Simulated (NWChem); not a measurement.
Two isomers of C2H5ClGe, each optimised at PBE0/def2-SVP with NWChem. Flexible species stand in one conformer each, which need not be the lowest. 

A: C=[C]([GeH3])Cl
B: [CH]([GeH2][Cl])=C

Task: Which is lower in energy, by how much, and how do their other properties compare?

Result: B is lower by 30.8 kcal/mol in electronic energy; with zero-point energies, B − A = -28.7 kcal/mol.
```tsv
	A	B
highest occupied level (eV)	-7.49	-8.13
orbital gap (eV)	7.07	7.69
dipole (D)	1.32	2.16
highest harmonic frequency (cm⁻¹)	3269	3246
zero-point energy (kcal/mol)	35.4	37.4
```
